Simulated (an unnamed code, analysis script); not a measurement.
# Stoner picture of ZrOs

Aim: the energy of ZrOs as its total moment is fixed at a series of values, and its answer to a field.

Calculated with the unnamed code; PBE, PAW set soft_2.

## (1) The starting structure

The structure is cubic, space group Pm-3m (No. 221). The conventional cell has a = 3.263 Å, b = 3.263 Å, c = 3.263 Å, α = 90.00°, β = 90.00°, γ = 90.00°. Nearest to Zr lie 8 Os at 2.83 Å. Nearest to Os lie 8 Zr at 2.83 Å. Farther neighbours are not listed.

Coordinates:

```cif
data_structure
_symmetry_space_group_name_H-M 'P 1'
_symmetry_Int_Tables_number 1
_cell_length_a 3.2630
_cell_length_b 3.2630
_cell_length_c 3.2630
_cell_angle_alpha 90.000
_cell_angle_beta 90.000
_cell_angle_gamma 90.000
_cell_volume 34.74
loop_
_atom_site_label
_atom_site_type_symbol
_atom_site_fract_x
_atom_site_fract_y
_atom_site_fract_z
_atom_site_occupancy
Zr1 Zr 0.50000 0.50000 0.50000 1
Os2 Os 0.00000 0.00000 0.00000 1
```

## (2) The collinear state

The work starts on two spin channels, which tell the size of the moments.

input.yaml reads:

```yaml
crystal:
  lattice:
    - [3.263, 0.0, 0.0]
    - [0.0, 3.263, 0.0]
    - [0.0, 0.0, 3.263]
  atoms:
    - { symbol: Zr, position: [0.5, 0.5, 0.5] }
    - { symbol: Os, position: [0.0, 0.0, 0.0], spin: 1.0 }
magnetization:
  spin_polarized: true
kpoints:
  mp_grid: { grid: [10, 10, 10] }
hamiltonian:
  xc: pbe
scf:
  occupations: { method: fermi_dirac, width: 0.05 }
  max_iter: 120
  convergence: { dr2_threshold: 1.0e-08 }
```

Run with:

```bash
dft run input.yaml --threads 1 --pin off --max-ram 2048MiB --backend cpu --events-out ev --progress --plain --runs-dir out
```

Numbers of over 12 decimals in the logs are rounded to 6 here.

The log of the run:

```text
Engine: dft, aarch64-unknown-linux-gnu
Pseudopotentials: kind: paw
Pseudopotential: Zr, paw, valence charge 12, recommended cutoff 420 eV (normal), Zr.paw
Pseudopotential: Os, paw, valence charge 16, recommended cutoff 420 eV (normal), Os.paw
Functional definition: PBE
  parameter kappa = 0.804
  parameter beta = 0.066725
  exchange = pbe_x(kappa = kappa, mu = beta*pi^2/3)
  correlation = pbe_c(beta = beta)
Crystal: 2 atoms, lattice volume = 34.742 Å³
Basis set: ecut = 420 eV, 691 PW (Γ)
Bands: 19, of which v1, the nominal top of the filled ones, is band 14 counted from 1 (13 counted from 0)
Symmetry: 48 space group operations
Space group: Pm-3m (ITA 221), of the structure as read, at distance tolerance 3.3e-5 Å
Magnetic group: BNS 221.92 (UNI 1594), of the structure as read, at distance tolerance 3.3e-5 Å
k-points: 56 of 1000
Non-local potential: Zr, projectors of the file, l = 0: 3, l = 1: 2, l = 2: 2, l = 3: 2
Non-local potential: Os, projectors of the file, l = 0: 3, l = 1: 2, l = 2: 2, l = 3: 1
PAW form: soft (Blöchl's): semilocal exchange-correlation on the pseudo side does not see the compensation charge
PAW one-centre angular grid: Zr, 590 points (default); XC on 64 Gauss nodes
PAW one-centre angular grid: Os, 590 points (default); XC on 64 Gauss nodes
Initial density: superposition of atomic densities (chi_scale 0.1, normalization cell, long waves kept (reshape's long-wave potential 0.00 eV rms))
Starting moments: Σ|m| = 1 μB on 1 of 2 sites
Initial wavefunctions: pseudopotential atomic-orbital guess
Functional: x = pbe(κ = 0.804, μ = 0.219515), c = pbe(β = 0.066725)
SCF iter   1: F=—  HF=-15571.073226 eV  |F-HF|=—  |Δ(HF+E_count)|=         —  Δρ=7.74e-2 (↑7.74e-2 ↓3.74e-2)  dr2=6.56e0  dr2_m=2.26e-1  M=0.018 μB ∫|m|=0.116 μB  β_m=0.30  ethr=3.10e-3  ⟨swp⟩=4.3  Hψ=8495  notcnv=0
Mixer restart at iter 1: flushing history
preconditioner: auto → none  [metal: Δε(μ)=0.049 eV  Ē_g=5.636 eV  σ=0.050 eV  W_gap=0.24  n_scr=6 (ndim 8)  ℏωp=21.8 eV  f_vac=0.000  D(μ)=0.36/eV (n_scr^D=0)  sad-step TF]
SCF iter   2: F=—  HF=-15569.723869 eV  |F-HF|=—  |Δ(HF+E_count)|=    1.35e0  Δρ=4.89e-2 (↑4.89e-2 ↓2.24e-2)  dr2=2.11e0  dr2_m=1.18e-1  M=0.007 μB ∫|m|=0.084 μB  β_m=0.51  ethr=3.10e-3  ⟨swp⟩=2.4  Hψ=4236  notcnv=0  defer=45
SCF iter   3: F=—  HF=-15569.196498 eV  |F-HF|=—  |Δ(HF+E_count)|=   5.27e-1  Δρ=9.56e-3 (↑5.58e-3 ↓9.56e-3)  dr2=4.62e-2  dr2_m=7.00e-3  M=0.000 μB ∫|m|=0.036 μB  β_m=0.75  ethr=3.10e-3  ⟨swp⟩=2.1  Hψ=3588  notcnv=0  defer=49
SCF iter   4: F=—  HF=-15569.455148 eV  |F-HF|=—  |Δ(HF+E_count)|=   2.59e-1  Δρ=3.82e-3 (↑2.08e-3 ↓3.82e-3)  dr2=2.35e-2  dr2_m=5.77e-4  M=-0.000 μB ∫|m|=0.017 μB  β_m=0.75  ethr=1.65e-4  ⟨swp⟩=2.2  Hψ=4613  notcnv=0  defer=24
SCF iter   5: F=—  HF=-15569.473489 eV  |F-HF|=—  |Δ(HF+E_count)|=   1.83e-2  Δρ=9.71e-4 (↑5.78e-4 ↓9.71e-4)  dr2=4.64e-4  dr2_m=1.21e-4  M=-0.000 μB ∫|m|=0.009 μB  β_m=0.88  ethr=8.40e-5  ⟨swp⟩=2.0  Hψ=3392  notcnv=0  defer=24
SCF iter   6: F=—  HF=-15569.474073 eV  |F-HF|=—  |Δ(HF+E_count)|=   5.85e-4  Δρ=2.23e-4 (↑2.23e-4 ↓1.04e-4)  dr2=6.82e-5  dr2_m=1.76e-6  M=-0.000 μB ∫|m|=0.003 μB  β_m=0.87  ethr=1.66e-6  ⟨swp⟩=2.0  Hψ=2855  notcnv=0  defer=24
SCF iter   7: F=—  HF=-15569.474109 eV  |F-HF|=—  |Δ(HF+E_count)|=   3.53e-5  Δρ=9.31e-5 (↑9.31e-5 ↓2.30e-5)  dr2=9.19e-6  dr2_m=5.05e-7  M=-0.000 μB ∫|m|=0.001 μB  β_m=0.93  ethr=2.44e-7  ⟨swp⟩=2.0  Hψ=2716  notcnv=0  defer=24
SCF iter   8: F=—  HF=-15569.474111 eV  |F-HF|=—  |Δ(HF+E_count)|=   2.16e-6  Δρ=2.15e-5 (↑2.15e-5 ↓3.63e-6)  dr2=3.89e-7  dr2_m=3.62e-8  M=-0.000 μB ∫|m|=0.000 μB  β_m=0.97  ethr=3.28e-8  ⟨swp⟩=2.1  Hψ=2768  notcnv=0  defer=24
SCF iter   9: F=—  HF=-15569.474111 eV  |F-HF|=—  |Δ(HF+E_count)|=   8.55e-8  Δρ=2.01e-6 (↑2.01e-6 ↓6.87e-7)  dr2=4.52e-9  dr2_m=2.09e-10  M=-0.000 μB ∫|m|=0.000 μB  β_m=0.98  ethr=1.39e-9  ⟨swp⟩=2.2  Hψ=2968  notcnv=0  defer=24
SCF iter  10: F=—  HF=-15569.474111 eV  |F-HF|=—  |Δ(HF+E_count)|=   1.02e-9  Δρ=1.29e-7 (↑1.29e-7 ↓1.20e-7)  dr2=2.89e-11  dr2_m=1.46e-12  M=-0.000 μB ∫|m|=0.000 μB  β_m=0.97  ethr=1.62e-11  ⟨swp⟩=2.0  Hψ=3366  notcnv=0  defer=24
SCF iter  11: F=-15569.474111 eV  HF=-15569.474111 eV  |F-HF|=1.64e-11  |Δ(HF+E_count)|=  3.64e-12  Δρ=9.08e-8 (↑9.08e-8 ↓8.24e-8)  dr2=2.15e-11  dr2_m=4.79e-14  M=-0.000 μB ∫|m|=0.000 μB  ethr=1.00e-12  ⟨swp⟩=1.0  Hψ=4790  notcnv=0
SCF 1 converged in 11 iterations: F = -15569.474111 eV  dr2 = 2.15e-11
  greatest PAW one-centre occupation: 1.000 electrons in one spin orbital (limit 2), on the Os atom at site 1 (counted from 0), in its partial waves of l = 0
WARN: the starting moments were not kept: the SCF closed with an absolute magnetisation of 2.2e-7 μB, where they sum to 1 μB in size (1 site). That is at most 0.1 of that sum. Measured as dr2_m measures the in/out step, that magnetisation stands 8.0e-15 eV from none, at or under the dr2_threshold of 1.0e-8 eV: it is no larger than a step whose dr2_m would equal this threshold. The system may hold no moment; this SCF  [...]
SCF converged after 11 iterations
Magnetization: -0.0000 μB (14.0000 up, 14.0000 down)
Absolute magnetization: 0.0000 μB (∫|ρ↑−ρ↓|, with the PAW one-centre terms)
Spin contamination: 0.0000 ħ² per cell (⟨S²⟩ above its minimum at these occupations)
Per-site moments (μB) at R_I (Å): [(5.163039059603004e-8, 1.165659), (-8.835706909933777e-8, 1.165659)]
Free energy (F): -15569.474111 eV
Harris-Foulkes:  -15569.474111 eV  (|F-HF|=1.64e-11)
Internal energy: -15569.472375 eV  (E = F + TS)
E sigma→0 (E₀):  -15569.473243 eV
Entropy (-TS):   -0.001735 eV (-0.868 meV/atom)
Fermi energy:    19.857986 eV
--- Per-component energies (eV) ---
  E_band       = -182.580610
  E_kinetic    = 898.961644
  E_local      = -1540.544536  (includes V_loc(G=0)·N_el)
  E_nonlocal   = 76.855648
  E_hartree    = 574.377151
  E_xc         = -429.863289
  E_vxc        = -476.900350  (∫ρ·V_xc dr)
  E_paw        = -11965.577194  (= ΣΔE_a)
  E_vpaw       = -289.707153  (= ΣTr[D̂ρ^β])
  E_aug_tail   = -0.000049  (compensation charges beyond the density's cutoff)
  E_ewald      = -3183.681749
  E_smearing   = -0.001735  (= −TS)
  E_closure    = 0.000000  (closes the sum)
  Σ components = -15569.474111   (vs F -15569.474111, Δ=0.00e0)
```

It took 5.2 s on 1 thread of Arm Neoverse V2, shared host; peak memory 0.34 GiB.

The column dr2 measures how far the density is from self-consistency, as an energy; F and HF (Harris–Foulkes) agree once it is small.

The spin moment in the atom's sphere vanishes on all atoms.

Tables count atoms from 1; parts of the log count from 0.

The run ends non-magnetic, with a net moment of 0 μB a cell. The run left the order that was typed.

## (3) Without spin

The state without spin is the zero of E(M).

input.yaml, the sections that differ from step 2:

```yaml
crystal:
  lattice:
    - [3.263, 0.0, 0.0]
    - [0.0, 3.263, 0.0]
    - [0.0, 0.0, 3.263]
  atoms:
    - { symbol: Zr, position: [0.5, 0.5, 0.5] }
    - { symbol: Os, position: [0.0, 0.0, 0.0] }
basis:
  ecutwfc: 420.0
output:
  eigenvalues: true
# kpoints, hamiltonian, scf: as in step 2
# magnetization: removed
```

The log of the run:

```text
[...]
Crystal: 2 atoms, lattice volume = 34.742 Å³
Basis set: ecut = 420 eV, 691 PW (Γ)
Bands: 18, of which v1, the nominal top of the filled ones, is band 14 counted from 1 (13 counted from 0)
Symmetry: 48 space group operations
[...]
k-points: 56 of 1000
[...]
SCF iter   1: F=—  HF=-15569.473543 eV  |F-HF|=—  |Δ(HF+E_count)|=         —  Δρ=2.15e-3  dr2=1.41e-3  ethr=1.77e-3  ⟨swp⟩=4.1  Hψ=4099  notcnv=0
[...]
SCF iter   6: F=-15569.474111 eV  HF=-15569.474111 eV  |F-HF|=1.27e-11  |Δ(HF+E_count)|=  6.48e-10  Δρ=2.78e-7  dr2=2.27e-11  ethr=5.22e-12  ⟨swp⟩=1.1  Hψ=2671  notcnv=0
SCF 1 converged in 6 iterations: F = -15569.474111 eV  dr2 = 2.27e-11
[...]
SCF converged after 6 iterations
Free energy (F): -15569.474111 eV
[...]
Internal energy: -15569.472375 eV  (E = F + TS)
E sigma→0 (E₀):  -15569.473243 eV
Entropy (-TS):   -0.001735 eV (-0.868 meV/atom)
Fermi energy:    19.857985 eV
[...]
--- Band table (eV; the first three rows and the last of 56) ---
  k-point 0: bands = [... 10 lower, 14.6919, 18.2839, 18.2839, 18.2839, 22.0299, 22.0299, 25.0694, 25.0694]
  k-point 1: bands = [... 10 lower, 14.8658, 18.2578, 18.2578, 18.3513, 21.7459, 22.1246, 24.2408, 24.2408]
  k-point 2: bands = [... 10 lower, 15.3297, 18.2039, 18.2039, 18.5412, 21.0089, 22.3086, 22.9529, 22.9529]
  k-point 55: bands = [... 10 lower, 16.9816, 17.7393, 17.7393, 17.7393, 20.4914, 20.4914, 23.8041, 25.1400]
```

The job ended after 1.7 s (1 thread; peak memory 0.31 GiB).

## (4) Total moment fixed at 0.129 μB

Two Fermi levels, one a spin, hold the total moment exactly, which reaches states that a free run would leave.

input.yaml, the sections that differ from step 3:

```yaml
crystal:
  lattice:
    - [3.263, 0.0, 0.0]
    - [0.0, 3.263, 0.0]
    - [0.0, 0.0, 3.263]
  atoms:
    - { symbol: Zr, position: [0.5, 0.5, 0.5] }
    - { symbol: Os, position: [0.0, 0.0, 0.0], spin: 0.129 }
magnetization:
  spin_polarized: true
  initial_magnetization: 0.129
  spin_locking: { lock_magnetization: hard }
# kpoints, hamiltonian, scf, basis: as in step 3
# output: removed
```

The log of the run:

```text
[...]
Crystal: 2 atoms, lattice volume = 34.742 Å³
Basis set: ecut = 420 eV, 691 PW (Γ)
Bands: 19, of which v1, the nominal top of the filled ones, is band 14 counted from 1 (13 counted from 0)
Symmetry: 48 space group operations
[...]
k-points: 56 of 1000
[...]
Starting moments: Σ|m| = 0.129 μB on 1 of 2 sites
[...]
SCF iter   1: F=—  HF=-15570.987456 eV  |F-HF|=—  |Δ(HF+E_count)|=         —  Δρ=5.62e-2 (↑5.62e-2 ↓5.31e-2)  dr2=6.59e0  dr2_m=9.21e-4  M=0.129 μB ∫|m|=0.129 μB  β_m=0.30  ethr=3.10e-3  ⟨swp⟩=4.3  Hψ=8492  notcnv=0
[...]
SCF iter  11: F=-15569.447501 eV  HF=-15569.447501 eV  |F-HF|=4.18e-11  |Δ(HF+E_count)|=  3.42e-10  Δρ=1.46e-7 (↑1.46e-7 ↓1.24e-7)  dr2=5.33e-11  dr2_m=1.20e-13  M=0.129 μB ∫|m|=0.129 μB  ethr=3.78e-12  ⟨swp⟩=1.0  Hψ=5366  notcnv=0
SCF 1 converged in 11 iterations: F = -15569.447501 eV  dr2 = 5.33e-11
[...]
SCF converged after 11 iterations
Stability checked in part: among states of this total moment the steps that led to this state did not find it unstable. No probe was made; neither looks for a lower state of another moment (fixed_total_moment; see scf.lower_state_search)
Magnetization: 0.1290 μB (14.0645 up, 13.9355 down)
Absolute magnetization: 0.1290 μB (∫|ρ↑−ρ↓|, with the PAW one-centre terms)
[...]
Per-site moments (μB) at R_I (Å): [(0.056231, 1.165659), (0.015267, 1.165659)]
Free energy (F): -15569.447501 eV
[...]
Internal energy: -15569.442579 eV  (E = F + TS)
E sigma→0 (E₀):  -15569.445040 eV
Entropy (-TS):   -0.004922 eV (-2.461 meV/atom)
Fermi energy:    19.891433 (↑ 20.251036, ↓ 19.531829) eV
[...]
```

It took 5.2 s on 1 thread; peak memory 0.33 GiB.

The energy is 26.6 meV from the state without spin, and the largest site carries 0.0562 μB.

## (5) Total moment fixed at 0.257 μB

input.yaml, the sections that differ from step 4:

```yaml
crystal:
  lattice:
    - [3.263, 0.0, 0.0]
    - [0.0, 3.263, 0.0]
    - [0.0, 0.0, 3.263]
  atoms:
    - { symbol: Zr, position: [0.5, 0.5, 0.5] }
    - { symbol: Os, position: [0.0, 0.0, 0.0], spin: 0.257 }
magnetization:
  spin_polarized: true
  initial_magnetization: 0.257
  spin_locking: { lock_magnetization: hard }
# kpoints, hamiltonian, scf, basis: as in step 4
```

The log of the run:

```text
[...]
Crystal: 2 atoms, lattice volume = 34.742 Å³
Basis set: ecut = 420 eV, 691 PW (Γ)
Bands: 19, of which v1, the nominal top of the filled ones, is band 14 counted from 1 (13 counted from 0)
Symmetry: 48 space group operations
[...]
k-points: 56 of 1000
[...]
Starting moments: Σ|m| = 0.257 μB on 1 of 2 sites
[...]
Magnetization: 0.2570 μB (14.1285 up, 13.8715 down)
Absolute magnetization: 0.2570 μB (∫|ρ↑−ρ↓|, with the PAW one-centre terms)
[...]
Per-site moments (μB) at R_I (Å): [(0.091808, 1.165659), (0.060879, 1.165659)]
Free energy (F): -15569.390438 eV
[...]
Internal energy: -15569.382149 eV  (E = F + TS)
E sigma→0 (E₀):  -15569.386293 eV
Entropy (-TS):   -0.008289 eV (-4.144 meV/atom)
Fermi energy:    19.836529 (↑ 20.357944, ↓ 19.315113) eV
[...]
[key lines of the parts left out:]
SCF converged after 11 iterations
```

Elapsed: 5.2 s, on 1 thread; peak memory 0.33 GiB.

The energy is 83.7 meV from the state without spin, and the largest site carries 0.0918 μB.

## (6) Total moment fixed at 0.643 μB

input.yaml, the sections that differ from step 5:

```yaml
crystal:
  lattice:
    - [3.263, 0.0, 0.0]
    - [0.0, 3.263, 0.0]
    - [0.0, 0.0, 3.263]
  atoms:
    - { symbol: Zr, position: [0.5, 0.5, 0.5] }
    - { symbol: Os, position: [0.0, 0.0, 0.0], spin: 0.643 }
magnetization:
  spin_polarized: true
  initial_magnetization: 0.643
  spin_locking: { lock_magnetization: hard }
# kpoints, hamiltonian, scf, basis: as in step 5
```

The log of the run:

```text
[...]
Crystal: 2 atoms, lattice volume = 34.742 Å³
Basis set: ecut = 420 eV, 691 PW (Γ)
Bands: 19, of which v1, the nominal top of the filled ones, is band 14 counted from 1 (13 counted from 0)
Symmetry: 48 space group operations
[...]
k-points: 56 of 1000
[...]
Starting moments: Σ|m| = 0.643 μB on 1 of 2 sites
[...]
Magnetization: 0.6430 μB (14.3215 up, 13.6785 down)
Absolute magnetization: 0.6430 μB (∫|ρ↑−ρ↓|, with the PAW one-centre terms)
[...]
Per-site moments (μB) at R_I (Å): [(0.109950, 1.165659), (0.356616, 1.165659)]
Free energy (F): -15569.133466 eV
[...]
Internal energy: -15569.116524 eV  (E = F + TS)
E sigma→0 (E₀):  -15569.124995 eV
Entropy (-TS):   -0.016942 eV (-8.471 meV/atom)
Fermi energy:    19.705636 (↑ 20.465941, ↓ 18.945330) eV
[...]
[key lines of the parts left out:]
SCF converged after 11 iterations
```

Elapsed: 5.3 s, on 1 thread; peak memory 0.33 GiB.

The energy is 341 meV from the state without spin, and the largest site carries 0.357 μB.

(Continued in part 2 of 2.)

[Logs and program files are shortened in this print: banners, set-up blocks, solver, clock and traceback lines can be left out without a mark of their own.]

[Logs are printed without paths, hosts, clocks, repeated set-up lines and the standing remarks that a program may print on its own settings, such as how far it seeks lower states.]

[Hosts, paths, dates, database ids (printed as entryN), source tags and the programs' standing remarks are cut or masked in the printed files.]
